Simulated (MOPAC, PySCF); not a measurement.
C$_{2}$H$_{2}$, SMILES `C=[C]` (lower singlet), neutral singlet in the gas phase. This singlet lies 2.06 eV below the relaxed triplet at the level B3LYP-D3(BJ)/def2-TZVP (PySCF).

Cartesian coordinates (Å):
SMILES: C=[C]
```xyz
4

C      1.2326    -0.1654    -0.0162
C     -0.0467     0.0063     0.0006
H     -0.4681     1.0084     0.0244
H     -0.7178    -0.8492    -0.0088
```
Charge 0, multiplicity 1.

All levels are single points at this geometry (B3LYP-D3(BJ)/def2-TZVP); Pople sets use spherical d functions. Orbital energies aren't observables, and empty levels follow the basis.

```csv
level,HOMO (eV),LUMO (eV),gap (eV),dipole (D),"vertical IE, Delta-SCF (eV)"
B3LYP-D3(BJ)/def2-TZVP in PySCF,-8.31,-2.99,5.32,2.50,–
PBE-D3(BJ)/def2-TZVP in PySCF,-6.93,-3.97,2.96,2.57,–
B3LYP/3-21G in PySCF,-7.65,-2.50,5.15,2.30,–
B3LYP/6-31G* in PySCF,-7.78,-2.50,5.28,2.28,11.09
BP86/6-31G* in PySCF,-6.51,-3.60,2.91,2.35,–
M06-2X/6-31G* in PySCF,-9.48,-1.10,8.38,2.20,–
PBE/6-31G* in PySCF,-6.37,-3.52,2.85,2.35,10.87
SVWN5/6-31G* in PySCF,-6.35,-3.70,2.65,2.43,11.02
HF/6-31G* in PySCF,-11.05,2.36,13.41,2.19,–
HF/STO-3G in PySCF,-9.38,6.06,15.44,1.50,–
AM1 in MOPAC,-11.04,-0.25,10.79,1.74,–
PM3 in MOPAC,-11.01,-0.69,10.31,1.63,–
PM7 in MOPAC,-10.76,0.56,11.32,0.76,–
```
